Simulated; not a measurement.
**Whose spectrum is this?**

Method: PBE, independent particles, without spin-orbit coupling, line width 0.1 eV (Gaussian); metals get a typed carrier damping. The response is along the first axis of the cell.

E (eV), absorbance (%) and a bar:
```
     0.00       0.00 
     0.50       0.00 
     1.00       0.00 
     1.50      14.04 #############
     2.00      32.61 ##############################
     2.50      26.98 #########################
     3.00      23.70 ######################
     3.50      19.51 ##################
     4.00       8.14 #######
     4.50       9.56 #########
     5.00      10.74 ##########
     5.50      10.71 ##########
     6.00      11.51 ###########
     6.50       8.34 ########
     7.00      13.31 ############
     7.50      14.01 #############
     8.00      11.02 ##########
     8.50      10.46 ##########
     9.00       8.69 ########
     9.50       7.77 #######
    10.00       8.37 ########
    10.50       8.32 ########
    11.00       8.16 ########
    11.50       6.24 ######
    12.00       5.58 #####
```

Q: Which of these systems gave the spectrum?
A. SnSeS sheet (P3m1)
B. Bi2TeSeS sheet (P3m1)
C. ZrSeS sheet (P3m1)
D. WSeS sheet (P3m1)

A: B. Bi2TeSeS sheet (P3m1): least direct gap 1.22 eV, static polarisability 16.36 Å, strongest peak along the first axis at 2.00 eV. The others: WSeS sheet (P3m1), least direct gap 1.70 eV, static polarisability 7.15 Å, strongest peak along the first axis at 4.02 eV; SnSeS sheet (P3m1), least direct gap 1.37 eV, static polarisability 4.53 Å, strongest peak along the first axis at 4.69 eV; ZrSeS sheet (P3m1), least direct gap 1.26 eV, static polarisability 6.46 Å, strongest peak along the first axis at 1.94 eV.

Note: cells built here by substitution need not match a known phase.

Measured cost of this study's runs, whether or not they are used above (PBE, cutoff 420 eV), on shared hosts:

| run | formula | atoms | k-mesh | dense mesh | hardware | wall time |
| --- | --- | --- | --- | --- | --- | --- |
| cell relaxation | Bi2TeSeS | 5 | 8×8×1 | – | 4 threads of Intel Xeon Platinum 8559C (Emerald Rapids) | 21 s |
| SCF and bands | Bi2TeSeS | 5 | 7×7×1 | – | 4 threads of Intel Xeon Platinum 8559C (Emerald Rapids) | 13 s |
| SCF and optical response | Bi2TeSeS | 5 | 7×7×1 | 12×12×1 | 4 threads of Intel Xeon Platinum 8559C (Emerald Rapids) | 92 s |
| cell relaxation | WSeS | 3 | 8×8×1 | – | 4 threads of Arm Neoverse V2 | 9.1 s |
| SCF and bands | WSeS | 3 | 8×8×1 | – | 4 threads of Arm Neoverse V2 | 6 s |
| SCF and optical response | WSeS | 3 | 8×8×1 | 21×21×1 | 4 threads of Arm Neoverse V2 | 64 s |
| cell relaxation | SnSeS | 3 | 8×8×1 | – | 4 threads of Arm Neoverse V2 | 16 s |
| SCF and bands | SnSeS | 3 | 7×7×1 | – | 4 threads of Arm Neoverse V2 | 8.4 s |
| SCF and optical response | SnSeS | 3 | 7×7×1 | 18×18×1 | 4 threads of Arm Neoverse V2 | 86 s |
| cell relaxation | ZrSeS | 3 | 7×7×1 | – | 4 threads of AMD EPYC 9R45 (Zen 5) | 4 s |
| SCF and bands | ZrSeS | 3 | 7×7×1 | – | 4 threads of AMD EPYC 9R45 (Zen 5) | 2.4 s |
| SCF and optical response | ZrSeS | 3 | 7×7×1 | 18×18×1 | 4 threads of AMD EPYC 9R45 (Zen 5) | 23 s |

[Logs are printed without paths, hosts, clocks, repeated set-up lines and the standing remarks that a program may print on its own settings, such as how far it seeks lower states.]
